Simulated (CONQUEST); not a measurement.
**Checks by hand on a (100) slab of ZnO (cut from a parent of space group no. 136; 8 atoms in the cell)**

```xyz
8
Lattice="3.3308 0.0000 0.0000 0.0000 5.6395 0.0000 0.0000 0.0000 17.5095" Properties=species:S:1:pos:R:3 pbc="T T T"
Zn     1.6654     1.0262     7.0000
Zn     1.6654     4.6133    10.5095
Zn     0.0000     3.8460     7.7507
Zn     0.0000     1.7935     9.7588
O      1.6654     1.0306    10.5052
O      1.6654     4.6089     7.0043
O      0.0000     1.7891     7.7464
O      0.0000     3.8504     9.7631
```

Method: CONQUEST with PBEsol, numerical atomic orbitals double-zeta with polarisation (the shipped basis), PseudoDojo norm-conserving potentials made for PBEsol.

Main settings: basis = DZP; Diag.MPMeshX, Y, Z = 8 6 1; potentials = PseudoDojo norm-conserving PBEsol; Grid.GridCutoff = 140 Ha; DM.SolutionMethod = diagon; Diag.kT = 0.003675 Ha; Diag.GammaCentred = true; minE.SCTolerance = 1.0e-06.

The program uses no crystal symmetry, so grid and mesh can part values that symmetry would make equal. The atom-centred basis is finite, which shifts total energies, gaps and forces against plane waves. Forces above 1 eV/Å remain at this geometry, of which the finite basis can carry a part. No dipole correction was used; where the two faces of such a cut differ, images can couple through a dipole. The bare cut can leave dangling bonds, and the run has no spin polarisation, so a lower magnetic or reconstructed surface may exist.

Atom 8 (O, mass 16.00 u) was moved by −0.04 and +0.04 Å along z. The force on it along z was 1.708 and 0.818 eV/Å, and the free energy of the cell changed by 60.02 and -41.43 meV.

Task: Find the force constant in two ways and the frequency of this atom against fixed neighbours.

Result: From the forces, k = −(F₊ − F₋)/(2u) = −(0.818 − (1.708))/0.080 = 11.12 eV/Å². From the energies, k = (ΔE₊ + ΔE₋)/u² = 0.01859 eV/(0.04 Å)² = 11.62 eV/Å². They agree to within 4 %. With ν = 15.633 THz × √(k/m) for k in eV/Å² and m in u, ν = 13.0 THz (435 cm⁻¹). All periodic images move together and the other atoms are held, so this is no normal mode of the crystal.
